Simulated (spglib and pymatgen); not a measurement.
Space group P2₁/c (No. 14); a = 8.6217 Å, b = 7.8205 Å, c = 15.7252 Å, α = 90.00°, β = 92.82°, γ = 90.00°

```
atom  site  symmetry       x       y       z
----  ----  --------  ------  ------  ------
Na      4e         1  0.1494  0.0036  0.3731
In      4e         1  0.2971  0.6878  0.1008
I       4e         1  0.6826  0.1697  0.0564
I       4e         1  0.1908  0.3572  0.0719
I       4e         1  0.0577  0.8431  0.1835
I       4e         1  0.4368  0.2062  0.2999
```

Which lines does a powder of this crystal give with Cu Kα radiation (λ = 1.54184 Å)?

Simulated powder pattern, Cu Kα, λ = 1.54184 Å (kinematic, ideal powder, no thermal factors, no anomalous dispersion; the 30 strongest lines at most, above 1 %, up to 2θ = 90°):

```
2θ (°)  I/Imax (%)             hkl
------  ----------  --------------
14.89           14        (-1 0 2)
15.30           26           (110)
15.64           16           (102)
15.99           25           (012)
18.74           11        (-1 1 2)
22.52           70        (-1 1 3)
22.74           48           (020)
24.06           85           (202)
25.38          100           (014)
25.76           98        (-2 1 2)
25.77           95           (121)
32.89           23           (115)
33.34           23           (222)
33.48           24        (-3 1 1)
39.39           45        (-2 0 6)
39.80           78  (-1 3 3)+(304)
42.90           48           (216)
43.38           41           (323)
43.61           50           (410)
45.97           13        (-2 2 6)
46.82           22     (135)+(041)
47.13           14        (-4 0 4)
47.27           23        (-3 3 1)
47.45           16        (-1 2 7)
47.89           16        (-3 2 5)
48.14           12           (141)
59.46           14           (129)
60.42           15     (343)+(522)
60.58           15        (-5 2 3)
71.71           12        (-3 3 9)
```

Structure: Materials Project mp-28570, relaxed with DFT. Analysis: spglib and pymatgen, 0.01 Å.
